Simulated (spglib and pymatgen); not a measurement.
**Ni3Mo3C in Fd-3m**

```cif
data_C16Mo48Ni48
_chemical_formula_sum 'Ni48 Mo48 C16'
_space_group_name_H-M_alt 'Fd-3m :1'
_space_group_IT_number 227
_space_group_name_Hall 'F 4d 2 3 -1d'
_cell_length_a 11.06760
_cell_length_b 11.06760
_cell_length_c 11.06760
_cell_angle_alpha 90.000
_cell_angle_beta 90.000
_cell_angle_gamma 90.000
loop_
_atom_site_label
_atom_site_type_symbol
_atom_site_symmetry_multiplicity
_atom_site_Wyckoff_symbol
_atom_site_fract_x
_atom_site_fract_y
_atom_site_fract_z
_atom_site_occupancy
Ni1 Ni 32 e 0.41671 0.41671 0.41671 1
Ni2 Ni 16 d 0.62500 0.62500 0.62500 1
Mo1 Mo 48 f 0.00000 0.00000 0.20295 1
C1 C 16 c 0.12500 0.12500 0.12500 1
```

**Question.** How many optical modes are there at Γ, of which symmetry, and which show in IR and Raman spectra?

**Answer.** Point group m-3m, 28 atoms in the primitive cell, 84 modes. Γ = 2A1g + 2Eg + 3T1g + 5T2g + 4A2u + 4Eu + 9T1u + 5T2u. Acoustic: T1u. IR active: 8T1u. Raman active: 2A1g + 2Eg + 5T2g. Silent: 3T1g + 4A2u + 4Eu + 5T2u. (Labels as in phonopy's character tables, standard setting.)

Coordinates from mp-569179 of the Materials Project (computed, not measured). (spglib and pymatgen; tolerance 0.01 Å.)
